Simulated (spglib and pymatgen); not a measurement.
```
CELL_PARAMETERS angstrom
      6.51280     0.00000     0.00000
      0.00000     6.51280     0.00000
      0.00000     0.00000     6.51280
ATOMIC_POSITIONS crystal
  Sr 0.13178 0.13178 0.13178
  Sr 0.36822 0.86822 0.63178
  Sr 0.63178 0.36822 0.86822
  Sr 0.86822 0.63178 0.36822
  Si 0.34127 0.65873 0.15873
  Si 0.15873 0.34127 0.65873
  Si 0.84127 0.84127 0.84127
  Si 0.65873 0.15873 0.34127
  Pt 0.58834 0.91166 0.08834
  Pt 0.91166 0.08834 0.58834
  Pt 0.08834 0.58834 0.91166
  Pt 0.41166 0.41166 0.41166
```

Problem. Compute the reciprocal basis b1, b2, b3 (a_i·b_j = 2π δ_ij).

Solution. rows in 1/Å:
```
0.9647  0.0000  0.0000
0.0000  0.9647  0.0000
0.0000  0.0000  0.9647
```

Zone volume 0.8979 Å⁻³.

Problem. Reduce the Γ-centred 8×8×8 Monkhorst–Pack mesh by symmetry and time reversal: how many points are left?

Solution. 45 of 512.

Problem. Give a standard band path and its points in this reciprocal basis.

Solution. One answer among several that fit: the path of Hinuma et al. (seekpath, lattice type cP1): Γ–X, X–M, M–Γ, Γ–R, R–X, R–M, M–X_1.

| point | k1 | k2 | k3 |
|---|---|---|---|
| Γ | 0.0000 | 0.0000 | 0.0000 |
| X | 0.0000 | 0.5000 | 0.0000 |
| M | 0.5000 | 0.5000 | 0.0000 |
| R | 0.5000 | 0.5000 | 0.5000 |
| X_1 | 0.5000 | 0.0000 | 0.0000 |

The structure is the DFT-relaxed one (GGA, GGA+U or r2SCAN) of Materials Project entry mp-971914. Analysis: spglib and pymatgen, 0.01 Å.
